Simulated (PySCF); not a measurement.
Gas-phase reaction: 2 GaCl2 + 2 HCl + GaH = 3 GaHCl2

Method: PySCF energies plus ideal-gas RRHO corrections (1 bar). † marks an energy on the PBE0/def2-TZVP geometry and frequencies; other levels use their own. CCSD(T) freezes the core. 6-31G* has spherical d functions here. Open shells (unrestricted): GaCl2 (multiplicity 2); the rest are closed-shell singlets. B3LYP is the form with VWN-RPA correlation. Ga: all electrons, no relativistic terms. GaCl2, GaH, GaHCl2: computed as isolated molecules; such fragments, hydroxides, amides, oligomers or adducts are transient or little studied in the gas. CCSD(T) isn't extrapolated to the basis-set limit; its ΔH°(298 K) is -529.7 kJ in def2-SVP and -529.6 kJ in def2-TZVPP. The harmonic model lacks anharmonicity and excited electronic states, which grow with temperature; levels with a mode under 35 cm⁻¹ are left out. Soft modes under 120 cm⁻¹ make the harmonic entropy rough for GaCl2.

ΔH° and ΔS° at 298 K: B3LYP/def2-TZVP† -465 kJ, -278 J/K; BLYP/def2-TZVP† -429 kJ, -278 J/K; CCSD(T)/def2-SVP† -530 kJ, -278 J/K; CCSD(T)/def2-TZVPP† -530 kJ, -278 J/K; HF/6-31G* -472 kJ, -278 J/K; HF/def2-TZVP† -460 kJ, -278 J/K.

### Question
With the heat capacities included, give log10 K (1 bar) at 500, 600, 800, 1200, 1600 K from B3LYP/def2-TZVP†, BLYP/def2-TZVP†, CCSD(T)/def2-SVP†, CCSD(T)/def2-TZVPP†, HF/6-31G*, HF/def2-TZVP†.

### Answer
| T (K) | B3LYP/def2-TZVP† | BLYP/def2-TZVP† | CCSD(T)/def2-SVP† | CCSD(T)/def2-TZVPP† | HF/6-31G* | HF/def2-TZVP† |
|---|---|---|---|---|---|---|
| 500 | 34.1 | 30.3 | 40.8 | 40.8 | 34.8 | 33.5 |
| 600 | 26.0 | 22.9 | 31.6 | 31.6 | 26.6 | 25.6 |
| 800 | 16.0 | 13.6 | 20.2 | 20.2 | 16.4 | 15.6 |
| 1200 | 6.0 | 4.4 | 8.8 | 8.8 | 6.3 | 5.8 |
| 1600 | 1.1 | 0.0 | 3.3 | 3.3 | 1.3 | 1.0 |
